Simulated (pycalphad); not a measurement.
An equivalent pycalphad script:

```python
from pycalphad import Database, equilibrium, calculate, variables as v
import numpy as np
db = Database('COST507.tdb')
comps = ['MN', 'CR', 'VA']
phases = ['BCC_A2', 'CBCC_A12', 'CR3MN5', 'CUB_A13', 'FCC_A1', 'HIGH_SIGMA', 'LIQUID', 'SIGMA']
eq = equilibrium(db, comps, phases, {v.X('CR'): 0.123, v.T: np.arange(2400, 499, -100), v.P: 101325, v.N: 1}, output=['HM', 'SM'])
```

All values are pycalphad results on the COST 507 light-alloy database (1999) (1 atm), not direct measurements. No gas phase is included, though pure Mn would boil below 2127 °C. These are 1990s assessments: newer ones move some temperatures and phases. Amounts are mole fractions of atoms. Diffusion is slow at the low end, where real alloys seldom reach equilibrium.

Results at three of the temperatures:

```
T = 1800.00 K, P = 101325 Pa, N = 1 mol of atoms
G = -120081 J/mol, H = 74486 J/mol, S = 108.09 J/(mol K)  (SER reference)
chemical potentials (J/mol): Mn -121247, Cr -111766
phase             fraction      x(Mn)      x(Cr)
LIQUID              1.0000     0.8770     0.1230
```

```
T = 1300.00 K, P = 101325 Pa, N = 1 mol of atoms
G = -71904 J/mol, H = 37343 J/mol, S = 84.04 J/(mol K)  (SER reference)
chemical potentials (J/mol): Mn -71745, Cr -73036
phase             fraction      x(Mn)      x(Cr)
BCC_A2              1.0000     0.8770     0.1230
```

```
T = 1100.00 K, P = 101325 Pa, N = 1 mol of atoms
G = -56394 J/mol, H = 23485 J/mol, S = 72.62 J/(mol K)  (SER reference)
chemical potentials (J/mol): Mn -55562, Cr -62320
phase             fraction      x(Mn)      x(Cr)
CBCC_A12            0.6669     0.9101     0.0899
SIGMA               0.3331     0.8107     0.1893
```

Changes of the phase set, refined by bisection:

```tsv
T (°C)	phases above	phases below
1282.7	liquid	bcc + liquid
1269.4	bcc + liquid	bcc
1024.8	bcc	bcc + β-Mn
1020.5	bcc + β-Mn	β-Mn + HIGH_SIGMA
991.3	β-Mn + HIGH_SIGMA	β-Mn + SIGMA
844.3	β-Mn + SIGMA	α-Mn + SIGMA
```

Database names, with the compositions (at.%) that they take in these runs: SIGMA: Mn 76-81 Cr 19-24. BCC_A2 is bcc; CBCC_A12 is α-Mn.
